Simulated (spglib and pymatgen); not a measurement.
Simulated powder pattern, Cu Kα, λ = 1.54184 Å (kinematic, ideal powder, no thermal factors, no anomalous dispersion; the 14 strongest lines at most, above 1 %, up to 2θ = 90°):

| 2θ (°) | I/Imax (%) |
|---|---|
| 24.19 | 100 |
| 27.37 | 18 |
| 28.31 | 34 |
| 39.79 | 27 |
| 40.46 | 13 |
| 46.50 | 17 |
| 47.70 | 32 |
| 49.54 | 14 |
| 63.31 | 13 |
| 64.29 | 6.4 |
| 64.37 | 6.4 |
| 65.82 | 6.0 |
| 73.14 | 8.8 |
| 78.78 | 7.3 |

Task: To which candidate does the pattern belong?
(A) BaH2, P6₃/mmc (No. 194), a = b = 4.4620 Å, c = 6.0553 Å, α = β = 90.00°, γ = 120.00°
(B) Ba3Sr, I4/mmm (No. 139), a = b = 6.3052 Å, c = 13.0334 Å, α = β = γ = 90.00°
(C) SrAl2, P4/nmm, origin choice 1 (No. 129), a = b = 4.4655 Å, c = 7.9013 Å, α = β = γ = 90.00°
(D) Ba3Sr, P6₃/mmc (No. 194), a = b = 9.0895 Å, c = 7.2286 Å, α = β = 90.00°, γ = 120.00°

Result: B, Ba3Sr, I4/mmm (No. 139), a = b = 6.3052 Å, c = 13.0334 Å, α = β = γ = 90.00°

Other candidates: SrAl2, DFT-relaxed, Materials Project mp-1071777; Ba3Sr, DFT-relaxed, Materials Project mp-1183369; BaH2, DFT-relaxed, Materials Project mp-1182102.

Coordinates from mp-1183345 of the Materials Project (computed, not measured). (spglib and pymatgen; tolerance 0.01 Å.)
